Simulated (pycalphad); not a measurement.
All values are pycalphad results on the COST 507 light-alloy database (1999) (1 atm), not direct measurements. These are 1990s assessments: newer ones move some temperatures and phases. Phase fractions are per mole of atoms. Diffusion is slow at the low end, where real alloys seldom reach equilibrium.

Question: Give the equilibrium state of Ta-24.06Ti (wt.%) at 800 K.

Answer: 
```
T = 800.00 K, P = 101325 Pa, N = 1 mol of atoms
G = -37040 J/mol, H = 16713 J/mol, S = 67.19 J/(mol K)  (SER reference)
chemical potentials (J/mol): Ta -42389, Ti -32573
phase             fraction      x(Ta)      x(Ti)
BCC_A2              0.6510     0.6837     0.3163
HCP_A3              0.3490     0.0283     0.9717
```

Question: Give the equilibrium state of Ta-24.06Ti (wt.%) at 2300 K.

Answer: 
```
T = 2300.00 K, P = 101325 Pa, N = 1 mol of atoms
G = -170624 J/mol, H = 68843 J/mol, S = 104.12 J/(mol K)  (SER reference)
chemical potentials (J/mol): Ta -179954, Ti -162835
phase             fraction      x(Ta)      x(Ti)
BCC_A2              0.9350     0.4648     0.5352
LIQUID              0.0650     0.3145     0.6855
```

BCC_A2 is bcc; HCP_A3 is hcp.
